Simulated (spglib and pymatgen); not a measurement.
Space group Cmcm (No. 63); a = 4.377 Å, b = 10.420 Å, c = 8.019 Å, α = β = γ = 90.00°

```tsv
atom	site	symmetry	x	y	z
Nd	4c	m2m	0.0000	0.0693	0.7500
In	8f	m..	0.0000	0.6459	0.0511
Ir	4c	m2m	0.0000	0.2197	0.2500
```

### Question
What layers does a cut along (110) meet, and what is the surface unit cell?

### Answer
Surface mesh 5.651 Å × 8.019 Å, angle 90.0°, area 45.32 Å². The stacking repeats (up to a lateral shift) every 4.036 Å. Layers (atoms within 0.1 Å grouped), per mesh:

| layer | height (Å) | atoms | gap to next (Å) |
|---|---|---|---|
| 1 | 0.00 | In2 | 0.54 |
| 2 | 0.54 | Ir | 0.61 |
| 3 | 1.15 | Nd | 0.56 |
| 4 | 1.71 | Nd | 0.61 |
| 5 | 2.32 | Ir | 0.54 |
| 6 | 2.86 | In2 | 1.18 |

Coordinates from mp-20914 of the Materials Project (computed, not measured). By spglib and pymatgen, symprec 0.01 Å.
